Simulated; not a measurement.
Time series of an NVE run of NaCl (rock salt), cell Na32Cl32, begun in the crystal structure [in the run: it stayed crystalline; density 1.91 g/cm³, volume +13 % from the start crystal's]. The numbers are results of r2SCAN (plane waves, PAW), not measurements. Free energies are counted from the first row's. On the run's last frame a denser k-mesh moved the forces by 0.001 eV/Å rms, the static pressure by -0.01 GPa and the free energy by -1 meV/atom, which is about how far such values are converged.

| t (fs) | F − F0 (eV) | E_kin (eV) | P (GPa) | gap at the supercell's Γ (eV) |
|---|---|---|---|---|
| 0.0 | 0.000 | 7.193 | 0.10 | 4.14 |
| 42.0 | -0.622 | 7.817 | -0.09 | 4.10 |
| 84.0 | -1.587 | 8.780 | -0.02 | 4.57 |
| 126.0 | -1.554 | 8.747 | 0.26 | 4.83 |
| 168.0 | -0.792 | 7.987 | 0.10 | 4.16 |
| 210.0 | -0.509 | 7.703 | 0.08 | 4.31 |
| 252.0 | 0.480 | 6.714 | 0.44 | 4.57 |
| 294.0 | -1.624 | 8.818 | -0.15 | 4.62 |
| 336.0 | -1.987 | 9.181 | -0.24 | 4.21 |
| 378.0 | -0.606 | 7.801 | 0.26 | 4.52 |
| 420.0 | -0.832 | 8.026 | 0.43 | 4.73 |
| 462.0 | -0.856 | 8.052 | 0.38 | 4.52 |
| 504.0 | -0.128 | 7.324 | 0.32 | 4.10 |
| 546.0 | -1.808 | 9.003 | 0.19 | 4.65 |
| 588.0 | -1.669 | 8.865 | -0.29 | 4.46 |
| 630.0 | -0.377 | 7.573 | -0.11 | 4.08 |
| 672.0 | -0.658 | 7.854 | 0.24 | 4.14 |
| 714.0 | -2.354 | 9.551 | -0.05 | 4.59 |
| 756.0 | -1.174 | 8.371 | 0.05 | 4.34 |
| 798.0 | -1.670 | 8.866 | -0.10 | 4.20 |
| 840.0 | -0.199 | 7.396 | 0.40 | 4.48 |
| 882.0 | -0.331 | 7.529 | -0.08 | 4.27 |
| 924.0 | -1.825 | 9.022 | -0.15 | 4.64 |
| 966.0 | -1.463 | 8.661 | 0.18 | 4.53 |
| 1008.0 | -0.859 | 8.057 | 0.16 | 4.58 |
| 1050.0 | 0.257 | 6.942 | 0.21 | 4.36 |
| 1092.0 | -1.156 | 8.354 | -0.36 | 4.56 |
| 1134.0 | -2.016 | 9.214 | -0.51 | 4.74 |
| 1176.0 | -0.944 | 8.142 | -0.10 | 4.49 |
| 1218.0 | -0.538 | 7.737 | -0.07 | 4.35 |
| 1260.0 | -0.774 | 7.973 | 0.23 | 4.64 |
| 1302.0 | -1.377 | 8.577 | -0.05 | 4.58 |
| 1344.0 | -1.727 | 8.925 | -0.29 | 4.30 |
| 1386.0 | -0.923 | 8.122 | 0.18 | 4.10 |
| 1428.0 | -1.306 | 8.505 | 0.07 | 4.38 |
| 1470.0 | -0.699 | 7.899 | -0.11 | 4.21 |
| 1512.0 | -0.546 | 7.748 | 0.26 | 4.59 |
| 1554.0 | 0.012 | 7.189 | 0.17 | 4.02 |
| 1596.0 | -1.477 | 8.677 | 0.14 | 4.54 |
| 1638.0 | -1.865 | 9.066 | 0.05 | 4.51 |
| 1680.0 | -1.565 | 8.766 | -0.16 | 4.47 |
| 1722.0 | 0.074 | 7.128 | 0.05 | 4.04 |
| 1764.0 | -0.755 | 7.956 | -0.04 | 4.08 |
| 1806.0 | -0.749 | 7.951 | 0.33 | 3.92 |
| 1848.0 | -1.515 | 8.718 | -0.13 | 4.27 |
| 1890.0 | -0.446 | 7.649 | 0.35 | 4.32 |
| 1932.0 | -2.046 | 9.248 | -0.08 | 4.42 |
| 1974.0 | -0.339 | 7.542 | 0.07 | 4.28 |
| 2016.0 | -0.519 | 7.721 | 0.29 | 4.43 |
| 2058.0 | -1.021 | 8.225 | 0.22 | 4.39 |
| 2100.0 | -1.537 | 8.740 | 0.19 | 4.56 |
| 2142.0 | -1.003 | 8.206 | 0.08 | 4.40 |
| 2184.0 | -1.158 | 8.362 | -0.18 | 4.25 |
| 2226.0 | -0.999 | 8.204 | 0.11 | 4.15 |
| 2268.0 | -1.112 | 8.318 | 0.10 | 4.10 |
| 2310.0 | -0.684 | 7.889 | 0.00 | 4.44 |
| 2352.0 | -0.557 | 7.762 | 0.20 | 4.47 |
| 2394.0 | -1.906 | 9.110 | 0.04 | 4.37 |
| 2436.0 | -1.240 | 8.444 | 0.19 | 4.57 |
| 2478.0 | 0.033 | 7.173 | 0.45 | 4.11 |
| 2520.0 | -2.188 | 9.393 | 0.03 | 4.58 |
| 2562.0 | -1.500 | 8.705 | 0.36 | 4.77 |
| 2604.0 | -1.284 | 8.489 | -0.08 | 4.42 |
| 2646.0 | 0.792 | 6.417 | 0.56 | 4.48 |
| 2688.0 | -1.813 | 9.018 | 0.01 | 4.56 |
| 2730.0 | -1.154 | 8.360 | 0.16 | 4.70 |
| 2772.0 | -1.144 | 8.350 | 0.06 | 3.84 |
| 2814.0 | -0.897 | 8.103 | 0.30 | 4.54 |
| 2856.0 | -1.786 | 8.992 | 0.03 | 4.39 |
| 2898.0 | -0.210 | 7.418 | 0.28 | 4.31 |
| 2940.0 | -0.431 | 7.639 | -0.06 | 4.61 |
| 2982.0 | -1.586 | 8.794 | -0.25 | 4.68 |
| 3024.0 | -0.854 | 8.063 | 0.17 | 4.27 |
| 3066.0 | -1.426 | 8.633 | 0.14 | 4.57 |

**Question.** Estimate the mean temperature and pressure of the run and judge its energy conservation.

**Answer.** With 3N − 3 = 189 degrees of freedom, T = 2⟨E_kin⟩/((3N − 3)k_B) = 1010 ± 3 K over all steps; mean pressure 0.08 ± 0.03 GPa; F + E_kin drifts by 0.08 meV/atom per ps, negligible against the kinetic energy of 130 meV/atom. The gap at the supercell's Γ point averages 4.40 eV.
